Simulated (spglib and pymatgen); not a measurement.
Cs₃ZnI₅: a form to analyse

Space group Pnma (No. 62); a = 10.0490 Å, b = 11.7026 Å, c = 14.9253 Å, α = β = γ = 90.00°

```csv
atom,site,symmetry,x,y,z
Cs,8d,1,0.0814,0.5151,0.1718
Cs,4c,.m.,0.0863,0.7500,0.4526
Zn,4c,.m.,0.3127,0.2500,0.3926
I,4c,.m.,0.3642,0.2500,0.2211
I,4c,.m.,0.0339,0.2500,0.0119
I,4c,.m.,0.1686,0.2500,0.7378
I,8d,1,0.1886,0.0618,0.4353
```

### Question
With the formal charges Cs +1, Zn +2, I -1, give the electrostatic site potentials and the Ewald energy per formula unit.

### Answer
Ewald energy -43.17 eV per Cs3ZnI5 (-4166 kJ/mol). Potentials: Cs (8d) -6.11 V, Cs (4c) -7.39 V, Zn (4c) -14.35 V, I (4c at 0.364, 0.250, 0.221) 8.33 V, I (4c at 0.034, 0.250, 0.012) 8.13 V, I (4c at 0.169, 0.250, 0.738) 5.75 V, I (8d) 7.92 V (zero of potential: the cell average). This is the point-charge term alone, without repulsion, polarisation or covalency.

Coordinates from mp-1200647 of the Materials Project (computed, not measured). (spglib and pymatgen; tolerance 0.01 Å.)
